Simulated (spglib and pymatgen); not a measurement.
# YBRh3: a form to analyse

Given:

```
YBRh3
1.0
    4.17882     0.00000     0.00000
    0.00000     4.17882     0.00000
    0.00000     0.00000     4.17882
Y B Rh
1 1 3
Direct
  0.00000   0.00000   0.00000
  0.50000   0.50000   0.50000
  0.00000   0.50000   0.50000
  0.50000   0.00000   0.50000
  0.50000   0.50000   0.00000
```

Problem. What is the symmetry of this crystal? Give space group, standard cell and sites.

Solution. Cubic, point group m-3m, Pearson symbol cP5, cubic perovskite structure; the primitive cell holds 5 atoms. Sites, in one of the equivalent choices of origin:

Space group Pm-3m (No. 221); a = b = c = 4.1788 Å, α = β = γ = 90.00°

```csv
atom,site,symmetry,x,y,z
Y,1a,m-3m,0.0000,0.0000,0.0000
B,1b,m-3m,0.5000,0.5000,0.5000
Rh,3c,4/mm.m,0.0000,0.5000,0.5000
```

The structure is the DFT-relaxed one (GGA, GGA+U or r2SCAN) of Materials Project entry mp-29725. By spglib and pymatgen, symprec 0.01 Å.
